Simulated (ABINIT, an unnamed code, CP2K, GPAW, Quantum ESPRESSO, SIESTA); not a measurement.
Code comparison for NaMg6Al (P1, 8 atoms in the cell)

Self-consistent single point, at a second geometry (lattice scaled by 0.98). First geometry:

```
CELL_PARAMETERS angstrom
      5.11332     0.00000     0.00000
      0.00000     3.19550     5.58166
      0.00000    -3.19550     5.58166
ATOMIC_POSITIONS crystal
  Na 0.49883 0.66208 0.66830
  Mg 0.50416 0.66736 0.16296
  Mg 0.49977 0.16982 0.66740
  Mg 0.99216 0.83686 0.32620
  Mg 0.99640 0.32944 0.84047
  Mg 0.99748 0.33053 0.33147
  Mg 0.00505 0.83572 0.83642
  Al 0.50614 0.16818 0.16676
```

Shared settings, as the unnamed code writes them: kpoints.mp_grid.grid = 3 3 3; scf.occupations.method = gaussian; scf.occupations.width = 0.0073 Ry. Potentials and cutoffs stand in the table.

| code | model | ΔF from the first geometry (meV/atom) | pressure (GPa) | largest force (eV/Å) | cutoff |
|---|---|---|---|---|---|
| GPAW | PBEsol, GPAW PAW datasets PBEsol (made by gpaw-setup) | 4.8 | 1.77 | 0.223 | 800 eV |
| ABINIT | PBEsol, norm-conserving pseudopotentials (PseudoDojo nc-sr-04 PBEsol standard) | 5.0 | 1.78 | 0.225 | 1197 eV |
| SIESTA | GGA PBEsol, numerical atomic orbitals DZP, PseudoDojo PBEsol standard norm-conserving potentials (rewritten from UPF to PSML) | 27.1 | 4.57 | 0.324 | grid 300 Ry |
| unnamed code | PBEsol, PAW files made with PBE | 4.8 | 1.75 | 0.223 | default |
| CP2K | PBEsol, GPW, DZVP-MOLOPT-SR-GTH basis, GTH-PBE potentials (GTH_POTENTIALS) | 14.3 | 3.26 | – | grid 1000 Ry |
| Quantum ESPRESSO | PBEsol, GBRV 1.5 ultrasoft (PBESOL) pseudopotentials | 4.7 | 1.76 | 0.223 | 40 Ry |

Size of the force on each atom (eV/Å): Sizes of forces hide their directions.

```json
[
 {"code": "GPAW", "Na1": "0.138", "Mg2": "0.108", "Mg3": "0.104", "Mg4": "0.223", "Mg5": "0.106", "Mg6": "0.130", "Mg7": "0.128", "Al8": "0.161"},
 {"code": "ABINIT", "Na1": "0.146", "Mg2": "0.114", "Mg3": "0.111", "Mg4": "0.225", "Mg5": "0.107", "Mg6": "0.131", "Mg7": "0.135", "Al8": "0.161"},
 {"code": "SIESTA", "Na1": "0.187", "Mg2": "0.194", "Mg3": "0.136", "Mg4": "0.324", "Mg5": "0.150", "Mg6": "0.159", "Mg7": "0.271", "Al8": "0.204"},
 {"code": "unnamed code", "Na1": "0.138", "Mg2": "0.108", "Mg3": "0.104", "Mg4": "0.223", "Mg5": "0.106", "Mg6": "0.131", "Mg7": "0.129", "Al8": "0.160"},
 {"code": "Quantum ESPRESSO", "Na1": "0.138", "Mg2": "0.108", "Mg3": "0.105", "Mg4": "0.223", "Mg5": "0.107", "Mg6": "0.131", "Mg7": "0.128", "Al8": "0.159"}
]
```

A dash marks a value that a program does not give, or that is left out as unsure.

The spread over the programs that give each value: ΔF from the first geometry within 22.4 meV/atom; pressure within 2.82 GPa; largest force within 0.101 eV/Å.

SIESTA and CP2K use small atom-centred bases, whose incompleteness enters pressures, forces and empty levels differently from a plane-wave cutoff. The unnamed code's pressure is given at a fixed set of plane waves, as the other plane-wave codes print theirs. In the pressure, SIESTA (by 2.81) and CP2K (by 1.49) lie more than 1 GPa from the median of the plane-wave programs. In the force vectors, SIESTA (by 0.149) lies more than 0.08 eV/Å from the median of the plane-wave programs.

The shared mesh is coarse (it stands for a supercell whose shortest vector is 15 Å), so the values are not converged in it.

The starting cell comes from a database of computed structures (which also holds hypothetical and non-ambient phases and stackings), without a prior relaxation at this level. Its atoms were displaced at random from the sites of space group no. 38. For this run, on top of that: lattice scaled by 0.98.

Keys are those of the unnamed code.
